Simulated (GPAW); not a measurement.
**Converging the plane-wave cutoff: Li2Se (I4mm, 3 atoms in the cell)**

```
CELL_PARAMETERS angstrom
      0.00000     2.98500     2.98500
      2.98500     0.00000     2.98500
      2.98500     2.98500     0.00000
ATOMIC_POSITIONS crystal
  Li 0.25000 0.25000 0.25000
  Li 0.75000 0.75000 0.75000
  Se 0.00838 0.00838 0.99162
```

Method of the run: LDA (Perdew-Wang 92), GPAW PAW datasets LDA (gpaw-data 1.0.1) (plane waves; GPAW).

Base settings: mode = pw; ecut = 550 eV; xc = LDA; kpts = 3 3 3; mesh shift (steps) = 0 0 0; occupations.name = fermi-dirac; occupations.width = 0.01 eV; nbands = -6; convergence.density = 1e-05 e/electron; convergence.bands = -4.

The second cell is the first with its lattice scaled by 0.98.

The mesh stays at the base's, so the ladder's end is converged at best in this setting alone.

Only quantities that move along the ladder and can be compared are tabulated; the gap is left out on so coarse a mesh.

The count of work is k-points × plane waves × bands × iterations; it is no time. 

The starting cell has typed, rounded lattice constants, without a prior relaxation at this level. Its lattice was rescaled by up to half a per cent. One atom was moved a little off its site on purpose.

| ecut | free energy less the last step's (meV/atom) | energy of the compressed cell less the first (meV/atom) | pressure (GPa) | count of work / last |
|---|---|---|---|---|
| 190 eV | 33.30 | 0.49 | -1.97 | 0.034 |
| 220 eV | 18.27 | 0.89 | -1.62 | 0.042 |
| 250 eV | 11.83 | -0.40 | -1.42 | 0.080 |
| 275 eV | 9.55 | -1.13 | -1.32 | 0.096 |
| 300 eV | 7.35 | -0.59 | -1.27 | 0.10 |
| 330 eV | 6.08 | -0.60 | -1.25 | 0.12 |
| 385 eV | 4.07 | -0.70 | -1.27 | 0.16 |
| 440 eV | 2.20 | -0.69 | -1.26 | 0.17 |
| 495 eV | 1.01 | -0.69 | -1.23 | 0.32 |
| 550 eV | 0.43 | -0.66 | -1.20 | 0.25 |
| 605 eV | 0.27 | -0.66 | -1.19 | 0.35 |
| 660 eV | 0.23 | -0.66 | -1.18 | 0.39 |
| 740 eV | 0.19 | -0.66 | -1.19 | 0.39 |
| 825 eV | 0.12 | -0.66 | -1.19 | 0.55 |
| 960 eV | 0.03 | -0.67 | -1.19 | 0.65 |
| 1100 eV | 0.01 | -0.67 | -1.18 | 0.74 |
| 1320 eV | 0.00 | -0.67 | -1.18 | 1.0 |

Coarsest ecut that holds the free energy within 0.5 meV/atom of the last step, with all finer ones: 550 eV, at 0.25 of the last step's count of work; the step before is off by 1.0 meV/atom.

Coarsest ecut that holds the pressure within 0.1 GPa of the last step, with all finer ones: 300 eV, at 0.10 of the last step's count of work; the step before is off by 0.14 GPa.

Coarsest ecut that holds the energy of the compressed cell less the first within 1 meV/atom of the last step, with all finer ones: 250 eV, at 0.080 of the last step's count of work; the step before is off by 1.6 meV/atom.

The energy difference between the two cells stays within 1 meV/atom of the last step's from 250 eV on, the total only from 550 eV on: much of the error is common to both cells and cancels.
